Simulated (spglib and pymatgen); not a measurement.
TaTe5Pt: one structure

Space group Cmcm (No. 63); a = 3.772 Å, b = 14.084 Å, c = 15.548 Å, α = β = γ = 90.00°

```csv
atom,site,symmetry,x,y,z
Ta,4c,m2m,0.0000,0.5076,0.2500
Te,4c,m2m,0.0000,0.1593,0.2500
Te,8f,m..,0.0000,0.6032,0.0810
Te,8f,m..,0.0000,0.0982,0.6476
Pt,4a,2/m..,0.0000,0.0000,0.0000
```

Question: List the spots of the zero-order Laue zone for the beam along [211].

Answer: one of each Friedel pair, out to 0.69 1/Å (kinematic intensities, thin crystal, no double diffraction; above 0.5 % of the strongest):

```json
[
 {"hkl": "0 2 -2", "g (1/Å)": "0.192", "d (Å)": "5.219", "I (%)": "3.0"},
 {"hkl": "1 -1 -1", "g (1/Å)": "0.282", "d (Å)": "3.548", "I (%)": "6.0"},
 {"hkl": "1 1 -3", "g (1/Å)": "0.335", "d (Å)": "2.981", "I (%)": "54"},
 {"hkl": "1 -3 1", "g (1/Å)": "0.346", "d (Å)": "2.889", "I (%)": "54"},
 {"hkl": "0 4 -4", "g (1/Å)": "0.383", "d (Å)": "2.610", "I (%)": "100"},
 {"hkl": "1 3 -5", "g (1/Å)": "0.468", "d (Å)": "2.137", "I (%)": "3.9"},
 {"hkl": "1 -5 3", "g (1/Å)": "0.483", "d (Å)": "2.069", "I (%)": "9.7"},
 {"hkl": "2 -2 -2", "g (1/Å)": "0.564", "d (Å)": "1.774", "I (%)": "1.3"},
 {"hkl": "0 6 -6", "g (1/Å)": "0.575", "d (Å)": "1.740", "I (%)": "1.5"},
 {"hkl": "2 0 -4", "g (1/Å)": "0.589", "d (Å)": "1.697", "I (%)": "2.1"},
 {"hkl": "2 -4 0", "g (1/Å)": "0.601", "d (Å)": "1.663", "I (%)": "8.2"},
 {"hkl": "1 5 -7", "g (1/Å)": "0.632", "d (Å)": "1.583", "I (%)": "3.8"},
 {"hkl": "1 -7 5", "g (1/Å)": "0.649", "d (Å)": "1.542", "I (%)": "0.6"},
 {"hkl": "2 2 -6", "g (1/Å)": "0.671", "d (Å)": "1.490", "I (%)": "0.6"},
 {"hkl": "2 -6 2", "g (1/Å)": "0.692", "d (Å)": "1.445", "I (%)": "3.1"}
]
```

Structure: Materials Project mp-14815, relaxed with DFT. By spglib and pymatgen, symprec 0.01 Å.
